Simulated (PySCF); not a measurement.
Gas-phase reaction: 3 HBNH + 2 NH3 = 3 H2BNH2 + 2 N

Method: PySCF energies (xtb for GFN2) plus ideal-gas RRHO corrections (1 bar). † marks an energy on the PBE0/def2-TZVP geometry and frequencies; other levels use their own. CCSD(T) freezes the core. Open shells (unrestricted): N (multiplicity 4); the rest are closed-shell singlets. GFN2 has no spin-polarisation term. HBNH, H2BNH2: computed as isolated molecules; such fragments, hydroxides, amides, oligomers or adducts are transient or little studied in the gas. CCSD(T) isn't extrapolated to the basis-set limit.

```tsv
level	ΔH°(298 K), kJ
BLYP/def2-TZVP†	(withheld)
CCSD(T)/def2-SVP†	506
GFN2-xTB	(withheld)
PBE0/def2-QZVP†	619
PBE0/def2-TZVP	603
r2SCAN/def2-TZVP†	(withheld)
```

Q: What belongs in the gaps?

A: 
- BLYP/def2-TZVP†, ΔH°(298 K), kJ: 705
- GFN2-xTB, ΔH°(298 K), kJ: 1339
- r2SCAN/def2-TZVP†, ΔH°(298 K), kJ: 591
